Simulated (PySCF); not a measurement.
PySCF input for Be(GeH3)2 (BeGe2H6), SMILES [GeH3][Be][GeH3], PBE/def2-TZVPD. The structure is a stationary point at PBE-D3(BJ)/def2-SVP. The structure was generated by enumeration; whether it is a known compound was not checked.

```python
import numpy as np
from pyscf import gto, scf, dft, lo
from pyscf.data import radii
from pyscf.prop.polarizability import rks as pol

mol = gto.M(
    atom='''
    Be    0.00000000   -0.00000000   -0.00000000
    Ge    0.00000000   -0.00000000   -2.20896321
    H     1.43336537   -0.03728306   -2.81664850
    H    -0.74897077   -1.22268930   -2.81664850
    H    -0.68439461    1.25997237   -2.81664850
    Ge    0.00000000    0.00000000    2.20896321
    H     1.43336537    0.03728306    2.81664851
    H    -0.74897077    1.22268930    2.81664850
    H    -0.68439461   -1.25997236    2.81664851
    ''',
    basis='def2-TZVPD',
    charge=0,
    spin=0,
    symmetry=True,
    max_memory=1600,
    verbose=4,
)
mf = dft.RKS(mol, xc='pbe').density_fit(auxbasis='def2-universal-jkfit')
mf.grids.level = 3
mf.conv_tol = 1e-10
mf.max_cycle = 100
mf.kernel()
mf.analyze()

# [left out here: the lines that compute and print the populations, bond orders and multipoles]
```

It prints:

```
PySCF version 2.14.0

[INPUT] verbose = 4
[INPUT] num. atoms = 9
[INPUT] num. electrons = 74
[INPUT] charge = 0
[INPUT] spin (= nelec alpha-beta = 2S) = 0
[INPUT] symmetry True subgroup None
[INPUT] Mole.unit = angstrom
[INPUT] Symbol           X                Y                Z      unit          X                Y                Z       unit  Magmom
[INPUT]  1 Be     0.000000000000   0.000000000000   0.000000000000 AA    0.000000000000   0.000000000000   0.000000000000 Bohr   0.0
[INPUT]  2 Ge     0.000000000000   0.000000000000  -2.208963210000 AA    0.000000000000   0.000000000000  -4.174335486140 Bohr   0.0
[INPUT]  3 H      1.433365370000  -0.037283060000  -2.816648500000 AA    2.708667985736  -0.070454772486  -5.322694254167 Bohr   0.0
[INPUT]  4 H     -0.748970770000  -1.222689300000  -2.816648500000 AA   -1.415349630605  -2.310547912436  -5.322694254167 Bohr   0.0
[INPUT]  5 H     -0.684394610000   1.259972370000  -2.816648500000 AA   -1.293318374029   2.381002703819  -5.322694254167 Bohr   0.0
[INPUT]  6 Ge     0.000000000000   0.000000000000   2.208963210000 AA    0.000000000000   0.000000000000   4.174335486140 Bohr   0.0
[INPUT]  7 H      1.433365370000   0.037283060000   2.816648510000 AA    2.708667985736   0.070454772486   5.322694273064 Bohr   0.0
[INPUT]  8 H     -0.748970770000   1.222689300000   2.816648500000 AA   -1.415349630605   2.310547912436   5.322694254167 Bohr   0.0
[INPUT]  9 H     -0.684394610000  -1.259972360000   2.816648510000 AA   -1.293318374029  -2.381002684922   5.322694273064 Bohr   0.0

nuclear repulsion = 274.758836873438
point group symmetry = D3, use subgroup C2
symmetry origin: [-5.10736789e-10  2.55368399e-10  5.10736786e-10]
symmetry axis x: [9.42782184e-11 1.00000000e+00 1.14195085e-10]
symmetry axis y: [ 2.11739676e-11 -1.14195085e-10  1.00000000e+00]
symmetry axis z: [ 1.00000000e+00 -9.42782184e-11 -2.11739676e-11]
num. orbitals of irrep A = 93
num. orbitals of irrep B = 91
number of shells = 76
number of NR pGTOs = 309
number of NR cGTOs = 184
basis = def2-TZVPD
ecp = {}


[settings echo left out]
init E= -4170.32707322655
HOMO (B) = -0.267026298767211  LUMO (A) = -0.112687353074459  gap/eV = 4.19978
cycle= 1 E= -4171.57355315124  delta_E= -1.25  |g|= 1.13  |ddm|=  2.7
HOMO (B) = -0.246119507574372  LUMO (A) = -0.101404107433726  gap/eV = 3.93791
cycle= 2 E= -4171.51505021954  delta_E= 0.0585  |g|= 1.44  |ddm|= 1.39
HOMO (B) = -0.226744276204833  LUMO (A) = -0.0892017873478688  gap/eV = 3.74272
cycle= 3 E= -4171.65263247335  delta_E= -0.138  |g|= 0.0674  |ddm|= 0.803
HOMO (B) = -0.239153074173283  LUMO (A) = -0.0964833807023435  gap/eV = 3.88224
cycle= 4 E= -4171.65389081095  delta_E= -0.00126  |g|= 0.0133  |ddm|=  0.1
HOMO (B) = -0.238183124978175  LUMO (A) = -0.0958091639835645  gap/eV = 3.87419
cycle= 5 E= -4171.65394430894  delta_E= -5.35e-05  |g|= 0.0024  |ddm|= 0.0181
HOMO (B) = -0.238308885995553  LUMO (A) = -0.0960738933673237  gap/eV = 3.87041
cycle= 6 E= -4171.65394668334  delta_E= -2.37e-06  |g|= 0.00109  |ddm|= 0.00417
HOMO (B) = -0.238159246739521  LUMO (A) = -0.0958949960669164  gap/eV = 3.87121
cycle= 7 E= -4171.65394719721  delta_E= -5.14e-07  |g|= 4.9e-05  |ddm|= 0.00152
HOMO (B) = -0.238157218118544  LUMO (A) = -0.0958955539935769  gap/eV = 3.87114
cycle= 8 E= -4171.65394719779  delta_E= -5.79e-10  |g|= 5.69e-06  |ddm|= 6.69e-05
HOMO (B) = -0.238157740163235  LUMO (A) = -0.0958960851490129  gap/eV = 3.87114
cycle= 9 E= -4171.6539471978  delta_E= -1.27e-11  |g|= 1.24e-06  |ddm|= 1.4e-05
HOMO (B) = -0.238157451983505  LUMO (A) = -0.0958957663344959  gap/eV = 3.87114
Extra cycle  E= -4171.65394719781  delta_E= -3.64e-12  |g|= 9.3e-07  |ddm|= 3.72e-06
converged SCF energy = -4171.65394719781
**** SCF Summaries ****
Total Energy =                       -4171.653947197807611
Nuclear Repulsion Energy =             274.758836873437929
One-electron Energy =                -6360.795121334533178
Two-electron Energy =                 1914.382337263287809
Two-electron Coulomb Energy =         2076.766939891929269
DFT Exchange-Correlation Energy =     -162.384602628641545
HOMO-LUMO gap [eV] =                     3.871137644051081
Wave-function symmetry = A
occupancy for each irrep:      A    B
                              19   18
**** MO energy ****
MO #1 (A #1), energy= -397.041411680661 occ= 2
MO #2 (B #1), energy= -397.041411168208 occ= 2
MO #3 (A #2), energy= -49.1506479098194 occ= 2
MO #4 (B #2), energy= -49.1506453196604 occ= 2
MO #5 (B #3), energy= -43.7635794124636 occ= 2
MO #6 (A #3), energy= -43.7635794090967 occ= 2
MO #7 (A #4), energy= -43.7635774803626 occ= 2
MO #8 (B #4), energy= -43.7635774769965 occ= 2
MO #9 (A #5), energy= -43.7632098566978 occ= 2
MO #10 (B #5), energy= -43.7631963380525 occ= 2
MO #11 (A #6), energy= -5.95344219855778 occ= 2
MO #12 (B #6), energy= -5.95344065356882 occ= 2
MO #13 (A #7), energy= -4.16898486020611 occ= 2
MO #14 (B #7), energy= -4.16898485938981 occ= 2
MO #15 (B #8), energy= -4.16897673272609 occ= 2
[...]
pop of  0 Be 3dz^2        0.00288
pop of  0 Be 3dxz         0.00013
pop of  0 Be 3dx2-y2      0.00009
pop of  1 Ge 1s           1.99998
pop of  1 Ge 2s           1.99965
pop of  1 Ge 3s           1.99892
pop of  1 Ge 4s           1.32623
pop of  1 Ge 5s           0.00504
pop of  1 Ge 6s           0.00215
pop of  1 Ge 7s           0.00258
pop of  1 Ge 2px          1.99995
pop of  1 Ge 2py          1.99995
pop of  1 Ge 2pz          1.99995
pop of  1 Ge 3px          1.99981
pop of  1 Ge 3py          1.99981
pop of  1 Ge 3pz          1.99981
pop of  1 Ge 4px          0.91240
pop of  1 Ge 4py          0.91240
pop of  1 Ge 4pz          1.22623
pop of  1 Ge 5px          0.00340
pop of  1 Ge 5py          0.00340
pop of  1 Ge 5pz          0.00294
pop of  1 Ge 6px          0.00007
pop of  1 Ge 6py          0.00007
pop of  1 Ge 6pz          0.00025
pop of  1 Ge 3dxy         1.99869
pop of  1 Ge 3dyz         1.99869
pop of  1 Ge 3dz^2        1.99878
pop of  1 Ge 3dxz         1.99869
pop of  1 Ge 3dx2-y2      1.99869
pop of  1 Ge 4dxy         0.00209
pop of  1 Ge 4dyz         0.00092
pop of  1 Ge 4dz^2        0.00633
pop of  1 Ge 4dxz         0.00092
pop of  1 Ge 4dx2-y2      0.00209
pop of  1 Ge 5dxy         0.00076
pop of  1 Ge 5dyz         0.00033
pop of  1 Ge 5dz^2        0.00924
pop of  1 Ge 5dxz         0.00033
pop of  1 Ge 5dx2-y2      0.00076
pop of  1 Ge 6dxy         0.00019
pop of  1 Ge 6dyz         0.00071
pop of  1 Ge 6dz^2        0.00027
pop of  1 Ge 6dxz         0.00071
pop of  1 Ge 6dx2-y2      0.00019
pop of  1 Ge 7dxy         0.00006
pop of  1 Ge 7dyz         0.00023
pop of  1 Ge 7dz^2        0.00101
pop of  1 Ge 7dxz         0.00023
pop of  1 Ge 7dx2-y2      0.00006
pop of  1 Ge 4f-3         0.00000
pop of  1 Ge 4f-2         0.00003
pop of  1 Ge 4f-1         0.00009
pop of  1 Ge 4f+0         0.00350
pop of  1 Ge 4f+1         0.00009
pop of  1 Ge 4f+2         0.00003
pop of  1 Ge 4f+3         0.00069
pop of  2 H 1s            1.01561
pop of  2 H 2s            0.00259
pop of  2 H 3s            0.00034
pop of  2 H 2px           0.00106
pop of  2 H 2py           0.00014
pop of  2 H 2pz           0.00037
pop of  2 H 3px           0.00063
pop of  2 H 3py           0.00053
pop of  2 H 3pz           0.00035
pop of  3 H 1s            1.01561
pop of  3 H 2s            0.00259
pop of  3 H 3s            0.00034
pop of  3 H 2px           0.00039
pop of  3 H 2py           0.00081
pop of  3 H 2pz           0.00037
pop of  3 H 3px           0.00056
pop of  3 H 3py           0.00060
pop of  3 H 3pz           0.00035
pop of  4 H 1s            1.01561
pop of  4 H 2s            0.00259
pop of  4 H 3s            0.00034
pop of  4 H 2px           0.00035
pop of  4 H 2py           0.00085
pop of  4 H 2pz           0.00037
pop of  4 H 3px           0.00055
pop of  4 H 3py           0.00061
pop of  4 H 3pz           0.00035
pop of  5 Ge 1s           1.99998
pop of  5 Ge 2s           1.99965
pop of  5 Ge 3s           1.99892
pop of  5 Ge 4s           1.32623
pop of  5 Ge 5s           0.00504
pop of  5 Ge 6s           0.00215
pop of  5 Ge 7s           0.00258
pop of  5 Ge 2px          1.99995
pop of  5 Ge 2py          1.99995
pop of  5 Ge 2pz          1.99995
pop of  5 Ge 3px          1.99981
pop of  5 Ge 3py          1.99981
pop of  5 Ge 3pz          1.99981
pop of  5 Ge 4px          0.91240
pop of  5 Ge 4py          0.91240
pop of  5 Ge 4pz          1.22623
pop of  5 Ge 5px          0.00340
pop of  5 Ge 5py          0.00340
pop of  5 Ge 5pz          0.00294
pop of  5 Ge 6px          0.00007
pop of  5 Ge 6py          0.00007
pop of  5 Ge 6pz          0.00025
pop of  5 Ge 3dxy         1.99869
pop of  5 Ge 3dyz         1.99869
pop of  5 Ge 3dz^2        1.99878
pop of  5 Ge 3dxz         1.99869
pop of  5 Ge 3dx2-y2      1.99869
pop of  5 Ge 4dxy         0.00209
pop of  5 Ge 4dyz         0.00092
pop of  5 Ge 4dz^2        0.00633
pop of  5 Ge 4dxz         0.00092
pop of  5 Ge 4dx2-y2      0.00209
pop of  5 Ge 5dxy         0.00076
pop of  5 Ge 5dyz         0.00033
pop of  5 Ge 5dz^2        0.00924
pop of  5 Ge 5dxz         0.00033
pop of  5 Ge 5dx2-y2      0.00076
pop of  5 Ge 6dxy         0.00019
pop of  5 Ge 6dyz         0.00071
pop of  5 Ge 6dz^2        0.00027
pop of  5 Ge 6dxz         0.00071
pop of  5 Ge 6dx2-y2      0.00019
pop of  5 Ge 7dxy         0.00006
pop of  5 Ge 7dyz         0.00023
pop of  5 Ge 7dz^2        0.00101
pop of  5 Ge 7dxz         0.00023
pop of  5 Ge 7dx2-y2      0.00006
pop of  5 Ge 4f-3         0.00000
pop of  5 Ge 4f-2         0.00003
pop of  5 Ge 4f-1         0.00009
pop of  5 Ge 4f+0         0.00350
pop of  5 Ge 4f+1         0.00009
pop of  5 Ge 4f+2         0.00003
pop of  5 Ge 4f+3         0.00069
pop of  6 H 1s            1.01561
pop of  6 H 2s            0.00259
pop of  6 H 3s            0.00034
pop of  6 H 2px           0.00106
pop of  6 H 2py           0.00014
pop of  6 H 2pz           0.00037
pop of  6 H 3px           0.00063
pop of  6 H 3py           0.00053
pop of  6 H 3pz           0.00035
pop of  7 H 1s            1.01561
pop of  7 H 2s            0.00259
pop of  7 H 3s            0.00034
pop of  7 H 2px           0.00039
pop of  7 H 2py           0.00081
pop of  7 H 2pz           0.00037
pop of  7 H 3px           0.00056
pop of  7 H 3py           0.00060
pop of  7 H 3pz           0.00035
pop of  8 H 1s            1.01561
pop of  8 H 2s            0.00259
pop of  8 H 3s            0.00034
pop of  8 H 2px           0.00035
pop of  8 H 2py           0.00085
pop of  8 H 2pz           0.00037
pop of  8 H 3px           0.00055
pop of  8 H 3py           0.00061
pop of  8 H 3pz           0.00035
 [note: PySCF takes these on meta-Lowdin orbitals]
 ** Mulliken atomic charges  **
charge of    0Be =      0.97055
charge of    1Ge =     -0.42039
charge of    2H =     -0.02163
charge of    3H =     -0.02163
charge of    4H =     -0.02163
charge of    5Ge =     -0.42039
charge of    6H =     -0.02163
charge of    7H =     -0.02163
charge of    8H =     -0.02163
Dipole moment(X, Y, Z, Debye): -0.00000,  0.00000, -0.00000
Mulliken charges [-0.0452 -0.1799  0.0675  0.0675  0.0675 -0.1799  0.0675  0.0675  0.0675] spin [0. 0. 0. 0. 0. 0. 0. 0. 0.]
lowdin charges [ 0.0494  0.521  -0.1819 -0.1819 -0.1819  0.521  -0.1819 -0.1819 -0.1819] spin [0. 0. 0. 0. 0. 0. 0. 0. 0.]
meta_lowdin charges [ 0.9706 -0.4204 -0.0216 -0.0216 -0.0216 -0.4204 -0.0216 -0.0216 -0.0216] spin [0. 0. 0. 0. 0. 0. 0. 0. 0.]
IAO charges [ 1.1525 -0.4378 -0.0461 -0.0461 -0.0461 -0.4378 -0.0461 -0.0461 -0.0461] spin [0. 0. 0. 0. 0. 0. 0. 0. 0.]
bond order Be1-Ge2: Mayer 0.989, Wiberg (Lowdin) 0.958
bond order Be1-H3: Mayer 0.031, Wiberg (Lowdin) 0.155
bond order Ge2-H3: Mayer 0.910, Wiberg (Lowdin) 1.006
bond order Be1-H4: Mayer 0.031, Wiberg (Lowdin) 0.155
bond order Ge2-H4: Mayer 0.910, Wiberg (Lowdin) 1.006
bond order H3-H4: Mayer 0.012, Wiberg (Lowdin) 0.146
bond order Be1-H5: Mayer 0.031, Wiberg (Lowdin) 0.155
bond order Ge2-H5: Mayer 0.910, Wiberg (Lowdin) 1.006
bond order H3-H5: Mayer 0.012, Wiberg (Lowdin) 0.146
bond order H4-H5: Mayer 0.012, Wiberg (Lowdin) 0.146
bond order Be1-Ge6: Mayer 0.989, Wiberg (Lowdin) 0.958
bond order Ge2-Ge6: Mayer 0.090, Wiberg (Lowdin) 0.133
bond order Be1-H7: Mayer 0.031, Wiberg (Lowdin) 0.155
bond order Ge6-H7: Mayer 0.910, Wiberg (Lowdin) 1.006
bond order Be1-H8: Mayer 0.031, Wiberg (Lowdin) 0.155
bond order Ge6-H8: Mayer 0.910, Wiberg (Lowdin) 1.006
bond order H7-H8: Mayer 0.012, Wiberg (Lowdin) 0.146
bond order Be1-H9: Mayer 0.031, Wiberg (Lowdin) 0.155
bond order Ge6-H9: Mayer 0.910, Wiberg (Lowdin) 1.006
bond order H7-H9: Mayer 0.012, Wiberg (Lowdin) 0.146
bond order H8-H9: Mayer 0.012, Wiberg (Lowdin) 0.146
dipole / D [-0.  0. -0.] traceless quadrupole (Buckingham) / D A [[ 4.2259 -0.      0.    ]
 [-0.      4.2258  0.    ]
 [ 0.      0.     -8.4517]]
ESP charges [ 0.4102 -0.1979 -0.0025 -0.0023 -0.0023 -0.1979 -0.0025 -0.0023 -0.0023]
Isotropic polarizability 96.5233458221
Polarizability anisotropy 42.9418660382
```

Self-consistency was reached.

Cost: around 90 core-seconds (rough).
